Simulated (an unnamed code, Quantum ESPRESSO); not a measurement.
A Quantum ESPRESSO input for a self-consistent single point of VPt (P1, 2 atoms in the cell) (DFT, PBEsol, plane waves, SSSP 1.1.2 efficiency (PBE) pseudopotentials):

```fortran
&control
    calculation = 'scf'
    prefix = 'VPt'
    outdir = './tmp/'
    pseudo_dir = './'
    tprnfor = .true.
    tstress = .true.
/
&system
    ibrav = 0
    nat = 2
    ntyp = 2
    ecutwfc = 50
    ecutrho = 400
    occupations = 'smearing'
    smearing = 'gaussian'
    degauss = 0.0099958
    input_dft = 'pbesol'
/
&electrons
    conv_thr = 1.0d-10
/
ATOMIC_SPECIES
V     50.9415  v_pbe_v1.4.uspp.F.UPF
Pt   195.0840  pt_pbe_v1.4.uspp.F.UPF
ATOMIC_POSITIONS crystal
V     0.471782000    0.462564000    0.508359000
Pt    0.028218000    0.037436000   -0.008359000
K_POINTS automatic
8 8 6  0 0 0
CELL_PARAMETERS angstrom
   2.686270000     0.000000000     0.000000000
   0.000000000     2.686270000     0.000000000
   0.000000000     0.000000000     3.892580000
```

Problem. Write the same calculation as an input for the unnamed code.

Solution. One input that does it (others would too):

Input for the unnamed code:
```yaml
# VPt
crystal:
  lattice:
    - [2.686270, 0.000000, 0.000000]
    - [0.000000, 2.686270, 0.000000]
    - [0.000000, 0.000000, 3.892580]
  atoms:
    - { symbol: V, position_ang: [1.267334, 1.242572, 1.978828] }
    - { symbol: Pt, position_ang: [0.075801, 0.100563, -0.032538] }
kpoints:
  mp_grid: { grid: [8, 8, 6] }
hamiltonian:
  xc: pbesol
  pseudopotentials: { paw: { folder: ./paw }, kind: paw }
scf:
  occupations: { method: gaussian, width: 0.136 }
output:
  forces: true
  eigenvalues: true
  stress: true
```

Basis, cutoffs, solver keys and any potentials are the target program's own. This input uses DFT, PBEsol, plane waves, PAW files made with PBE.

The starting cell comes from a database of computed structures (which also holds hypothetical and non-ambient phases and stackings), without a prior relaxation at this level. Its atoms were displaced at random from the sites of space group no. 123.
